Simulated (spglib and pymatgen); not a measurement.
Hg₃(ClO)₂ in P2₁/c

Space group P2₁/c (No. 14); a = 6.4858 Å, b = 7.1041 Å, c = 6.9579 Å, α = γ = 90.00°, β = 113.75°

| atom | site | symmetry | x | y | z |
|---|---|---|---|---|---|
| Hg | 4e | 1 | 0.5768 | 0.1360 | 0.2386 |
| Hg | 2a | -1 | 0.0000 | 0.0000 | 0.0000 |
| Cl | 4e | 1 | 0.2205 | 0.1259 | 0.4608 |
| O | 4e | 1 | 0.3250 | 0.8961 | 0.0604 |

Problem. Decompose the zone-centre vibrations into irreducible representations and say which are IR or Raman active.

Solution. Point group 2/m, 14 atoms in the primitive cell, 42 modes. Γ = 9Ag + 9Bg + 12Au + 12Bu. Acoustic: Au + 2Bu. IR active: 11Au + 10Bu. Raman active: 9Ag + 9Bg. Silent: none. (Labels as in phonopy's character tables, standard setting.)

Structure: Materials Project mp-22999, relaxed with DFT. (spglib and pymatgen; tolerance 0.01 Å.)
